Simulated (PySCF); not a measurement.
HCl5Si2, triplet, at the geometry of the source list (a higher spin typed on purpose: for a closed-shell molecule this is an excited state) (in this run its highest filled SCF level lies above zero, so its values depend strongly on the basis, on diffuse functions most of all); PBE/STO-3G in PySCF.

Input for PySCF:
```python
from pyscf import gto, scf, dft

mol = gto.Mole()
mol.atom = '''
    Cl    1.659000   -1.918400    0.814200
    Si    1.177900   -0.199100   -0.106600
    Cl    2.197900    1.301600    0.755400
    Si   -1.123900    0.188200    0.005400
    Cl   -1.837000    0.341900    1.891300
    Cl   -1.586300    1.904500   -0.964400
    Cl   -2.125500   -1.317300   -0.905700
    H     1.637900   -0.301300   -1.489500
'''
mol.basis = 'sto-3g'
mol.charge = 0
mol.spin = 2
mol.verbose = 4
mol.build()

mf = dft.UKS(mol)
mf.xc = 'pbe'
mf.kernel()
mf.analyze()
```

Output, abridged:

```
PySCF version 2.14.0

[INPUT] verbose = 4
[INPUT] num. atoms = 8
[INPUT] num. electrons = 114
[INPUT] charge = 0
[INPUT] spin (= nelec alpha-beta = 2S) = 2
[INPUT] symmetry False subgroup None
[INPUT] Mole.unit = angstrom
[INPUT] Symbol           X                Y                Z      unit          X                Y                Z       unit  Magmom
[...]
nuclear repulsion = 940.564903250429
number of shells = 36
number of NR pGTOs = 192
number of NR cGTOs = 64
basis = sto-3g
ecp = {}

******** <class 'pyscf.dft.uks.UKS'> ********
method = UKS
initial guess = minao
damping factor = 0
level_shift factor = 0
DIIS = <class 'pyscf.scf.diis.CDIIS'>
diis_start_cycle = 1
diis_space = 8
diis_damp = 0
SCF conv_tol = 1e-09
SCF conv_tol_grad = None
SCF max_cycles = 50
direct_scf = True
direct_scf_tol = 1e-13
number electrons alpha = 58  beta = 56
XC library pyscf.dft.libxc version 7.1.2
    S. Lehtola, C. Steigemann, M. J. T. Oliveira, and M. A. L. Marques,  SoftwareX 7, 1–5 (2018)
XC functionals = pbe
    J. P. Perdew, K. Burke, and M. Ernzerhof,  Phys. Rev. Lett. 77, 3865 (1996)
    J. P. Perdew, K. Burke, and M. Ernzerhof,  Phys. Rev. Lett. 78, 1396 (1997)
    J. P. Perdew, K. Burke, and M. Ernzerhof,  Phys. Rev. Lett. 77, 3865 (1996)
    J. P. Perdew, K. Burke, and M. Ernzerhof,  Phys. Rev. Lett. 78, 1396 (1997)
radial grids:
    Treutler-Ahlrichs [JCP 102, 346 (1995); DOI:10.1063/1.469408] (M4) radial grids

becke partition: Becke, JCP 88, 2547 (1988); DOI:10.1063/1.454033
pruning grids: <function nwchem_prune>
grids dens level: 3
symmetrized grids: False
atomic radii adjust function: <function treutler_atomic_radii_adjust>
small_rho_cutoff = 0
Set gradient conv threshold to 3.16228e-05
tot grids = 142568
init E= -2846.89994503878

cycle= 1 E= -2847.29909529724  delta_E= -0.399  |g|= 0.442  |ddm|=  3.4

cycle= 2 E= -2846.7710744207  delta_E= 0.528  |g|= 0.878  |ddm|=  3.5

cycle= 3 E= -2847.48963336282  delta_E= -0.719  |g|= 0.11  |ddm|= 2.86

cycle= 4 E= -2847.45907845576  delta_E= 0.0306  |g|= 0.146  |ddm|=    2

cycle= 5 E= -2847.51233251967  delta_E= -0.0533  |g|= 0.0391  |ddm|= 1.45

cycle= 6 E= -2847.51401324151  delta_E= -0.00168  |g|= 0.0211  |ddm|= 0.326

cycle= 7 E= -2847.51487726143  delta_E= -0.000864  |g|= 0.00729  |ddm|= 0.213

cycle= 8 E= -2847.51495602803  delta_E= -7.88e-05  |g|= 0.000464  |ddm|= 0.0525

cycle= 9 E= -2847.51495630313  delta_E= -2.75e-07  |g|= 0.000219  |ddm|= 0.004

cycle= 10 E= -2847.51495628846  delta_E= 1.47e-08  |g|= 0.000223  |ddm|= 0.00204

cycle= 11 E= -2847.51495637056  delta_E= -8.21e-08  |g|= 5.98e-05  |ddm|= 0.00139

cycle= 12 E= -2847.51495637738  delta_E= -6.82e-09  |g|= 1.33e-05  |ddm|= 0.000408

cycle= 13 E= -2847.51495637719  delta_E= 1.9e-10  |g|= 1.6e-05  |ddm|= 0.000159

Extra cycle  E= -2847.51495637225  delta_E= 4.94e-09  |g|= 5.31e-05  |ddm|= 0.000426
converged SCF energy = -2847.51495637225  <S^2> = 2.0005935  2S+1 = 3.0003956
**** SCF Summaries ****
Total Energy =                       -2847.514956372250708
Nuclear Repulsion Energy =             940.564903250429438
One-electron Energy =                -5820.941226052094862
Two-electron Energy =                 2032.861366429414829
Two-electron Coulomb Energy =         2214.896638397523475
DFT Exchange-Correlation Energy =     -182.035271968108674
**** MO energy ****
                             alpha | beta                alpha | beta
[...]
To work with the spin densities directly, `use mulliken_meta_spin()` only printing them here.

 ** Mulliken spin pop alpha/beta on meta-lowdin orthogonal AOs **
 ** Mulliken Spin Density (per AO)  **
spin_pop of  0 Cl 1s        0.00000
spin_pop of  0 Cl 2s        0.00001
spin_pop of  0 Cl 3s        0.00417
spin_pop of  0 Cl 2px       0.00005
spin_pop of  0 Cl 2py       0.00004
spin_pop of  0 Cl 2pz       0.00001
spin_pop of  0 Cl 3px       0.14196
spin_pop of  0 Cl 3py       0.04393
spin_pop of  0 Cl 3pz       0.01456
spin_pop of  1 Si 1s        0.00000
spin_pop of  1 Si 2s        0.00019
spin_pop of  1 Si 3s        0.21399
spin_pop of  1 Si 2px       0.00014
spin_pop of  1 Si 2py      -0.00003
spin_pop of  1 Si 2pz       0.00001
spin_pop of  1 Si 3px       0.14021
spin_pop of  1 Si 3py       0.00869
spin_pop of  1 Si 3pz       0.04222
spin_pop of  2 Cl 1s        0.00000
spin_pop of  2 Cl 2s        0.00001
spin_pop of  2 Cl 3s        0.00417
spin_pop of  2 Cl 2px       0.00006
spin_pop of  2 Cl 2py       0.00002
spin_pop of  2 Cl 2pz       0.00000
spin_pop of  2 Cl 3px       0.16170
spin_pop of  2 Cl 3py       0.02465
spin_pop of  2 Cl 3pz       0.01411
spin_pop of  3 Si 1s        0.00000
spin_pop of  3 Si 2s        0.00030
spin_pop of  3 Si 3s        0.34014
spin_pop of  3 Si 2px       0.00002
spin_pop of  3 Si 2py      -0.00005
spin_pop of  3 Si 2pz      -0.00005
spin_pop of  3 Si 3px       0.06753
spin_pop of  3 Si 3py       0.00596
spin_pop of  3 Si 3pz       0.00712
spin_pop of  4 Cl 1s        0.00000
spin_pop of  4 Cl 2s        0.00002
spin_pop of  4 Cl 3s        0.00466
spin_pop of  4 Cl 2px       0.00004
spin_pop of  4 Cl 2py       0.00000
spin_pop of  4 Cl 2pz       0.00006
spin_pop of  4 Cl 3px       0.13829
spin_pop of  4 Cl 3py       0.00206
spin_pop of  4 Cl 3pz       0.05829
spin_pop of  5 Cl 1s        0.00000
spin_pop of  5 Cl 2s        0.00002
spin_pop of  5 Cl 3s        0.00605
spin_pop of  5 Cl 2px       0.00004
spin_pop of  5 Cl 2py       0.00006
spin_pop of  5 Cl 2pz       0.00002
spin_pop of  5 Cl 3px       0.14601
spin_pop of  5 Cl 3py       0.07286
spin_pop of  5 Cl 3pz       0.01567
spin_pop of  6 Cl 1s        0.00000
spin_pop of  6 Cl 2s        0.00002
spin_pop of  6 Cl 3s        0.00605
spin_pop of  6 Cl 2px       0.00007
spin_pop of  6 Cl 2py       0.00004
spin_pop of  6 Cl 2pz       0.00001
spin_pop of  6 Cl 3px       0.17632
spin_pop of  6 Cl 3py       0.04460
spin_pop of  6 Cl 3pz       0.01345
spin_pop of  7 H 1s        0.07942
 ** Mulliken Spin Density (per atom)  **
spin density of  0 Cl =      0.20473
spin density of  1 Si =      0.40542
spin density of  2 Cl =      0.20473
spin density of  3 Si =      0.42098
spin density of  4 Cl =      0.20342
spin density of  5 Cl =      0.24074
spin density of  6 Cl =      0.24056
spin density of  7 H =      0.07942
 ** Mulliken pop alpha/beta on meta-lowdin orthogonal AOs **
 ** Mulliken pop       alpha | beta **
In total            58.00000 | 56.00000
 ** Mulliken atomic charges   ( Nelec_alpha | Nelec_beta ) **
charge of  0Cl =     -0.16064  (     8.68269      8.47796 )
charge of  1Si =      0.45112  (     6.97715      6.57173 )
charge of  2Cl =     -0.16069  (     8.68271      8.47798 )
charge of  3Si =      0.46654  (     6.97722      6.55624 )
charge of  4Cl =     -0.17344  (     8.68843      8.48501 )
charge of  5Cl =     -0.18124  (     8.71099      8.47025 )
charge of  6Cl =     -0.18144  (     8.71100      8.47044 )
charge of  7H =     -0.06021  (     0.56982      0.49040 )
Dipole moment(X, Y, Z, Debye):  1.56943, -0.28952, -1.53636
```
